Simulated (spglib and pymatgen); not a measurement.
Space group Cmce (No. 64); a = 15.376 Å, b = 11.953 Å, c = 11.964 Å, α = β = γ = 90.00°

```tsv
atom	site	symmetry	x	y	z
Mo	8f	m..	0.0000	0.4319	0.3608
Mo	8f	m..	0.0000	0.1393	0.0679
Mo	8d	2..	0.1209	0.0000	0.0000
Br	8f	m..	0.0000	0.3469	0.1530
Br	8d	2..	0.2875	0.0000	0.0000
Br	16g	1	0.3799	0.2923	0.0717
Br	16g	1	0.1199	0.0717	0.2075
```

Q: Do the factor-group analysis of the Γ-point phonons.

A: Point group mmm, 36 atoms in the primitive cell, 108 modes. Γ = 14Ag + 13B1g + 13B2g + 14B3g + 11Au + 16B1u + 16B2u + 11B3u. Acoustic: B1u + B2u + B3u. IR active: 15B1u + 15B2u + 10B3u. Raman active: 14Ag + 13B1g + 13B2g + 14B3g. Silent: 11Au. (Labels as in phonopy's character tables, standard setting.)

Q: State what symmetry allows for the dielectric, piezoelectric and elastic tensors.

A: 
| Property | Result |
|---|---|
| Point group | mmm |
| Centre of inversion | yes |
| Chiral (Sohncke) group | no |
| Spontaneous polarisation | forbidden |
| Dielectric tensor | 3 independent; non-zero ε11, ε22, ε33 |
| Piezoelectric tensor | all zero |
| Elastic tensor | 9 independent; non-zero C11, C12, C13, C22, C23, C33, C44, C55, C66 |

(Cartesian frame: a along x, b in the xy plane; Voigt indices.)

The structure is the DFT-relaxed one (GGA, GGA+U or r2SCAN) of Materials Project entry mp-29555. Analysis: spglib and pymatgen, 0.01 Å.
